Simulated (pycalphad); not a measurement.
Computed with pycalphad from the COST 507 light-alloy database (1999), at 1 atm. The database dates from 1999; later assessments differ in places, in temperatures and in the compounds included. Phase fractions are per mole of atoms.

### Question
Give the equilibrium state of Al-38.21Zr (wt.%) at 1552 °C.

### Answer
```
T = 1825.00 K, P = 101325 Pa, N = 1 mol of atoms
G = -127249 J/mol, H = 39468 J/mol, S = 91.35 J/(mol K)  (SER reference)
chemical potentials (J/mol): Al -114689, Zr -195932
phase             fraction      x(Al)      x(Zr)
LIQUID              0.8845     0.8579     0.1421
AL3ZR               0.1155     0.7500     0.2500
```

### Question
Give the equilibrium state of Al-38.21Zr (wt.%) at 502 °C.

### Answer
AL3ZR, fraction 0.618, with 53.0 Zr wt.%; fcc, fraction 0.382, with 0.06 Zr wt.%.

Database names, with the compositions (at.%) that they take in these runs: AL3ZR: Al 75 Zr 25.
